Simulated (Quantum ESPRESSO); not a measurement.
```yaml
crystal:
  lattice:
    - [5.11983, 0.00000, 0.00000]
    - [0.00000, 4.12532, 0.00000]
    - [0.00000, 0.00000, 4.12532]
  atoms:
    - { symbol: Hf, position: [0.50000, 0.50000, 0.50000] }
    - { symbol: Pb, position: [0.00000, 0.00000, 0.00000] }
    - { symbol: S, position: [0.00000, 0.50000, 0.50000] }
    - { symbol: O, position: [0.50000, 0.00000, 0.50000] }
    - { symbol: O, position: [0.50000, 0.50000, 0.00000] }
```
The cell was made here from a computed Materials Project entry: one of 3 O replaced by S, cell and atoms relaxed (PBE without dispersion, pw.x of a modified build of Quantum ESPRESSO, symmetry kept). The parent is HfPbO3 in Pm-3m; whether this form has been observed was not checked. The swapped cell is a model, not a known phase. Stability against distortions was not tested. The run has no spin polarisation.

A lattice sum over point charges, one formal value an element (Hf +4, Pb +2, O -2, S -2), with no Sternheimer factor, costs far less than a self-consistent run. Taken along the main axis of each site's self-consistent tensor, it gives:

```csv
site,"V along that axis, point charges (a.u.)"
Hf (atom 1),0.066
Pb (atom 2),0.007
S (atom 3),0.054
"O (atoms 4, 5)",-0.089
```

How do the values of a PBE PAW density (pw.x of Quantum ESPRESSO, JTH datasets) with the all-electron reconstruction of Petrilli and co-workers compare?


```csv
site,"Vzz, PAW (a.u.)",PAW over point charges
Hf,5.342,81
Pb,3.714,520
S,-0.201,-3.7
O,0.453,-5.1
```
Along that axis the sign differs on S, O.  Cores are frozen. Against all-electron runs on small test molecules, this scheme's |Vzz| missed by −3 % on S, −2 to +6 % on O. Hf, Pb had no test against all-electron runs. Spin–orbit coupling is left out, a limit on Hf, Pb.
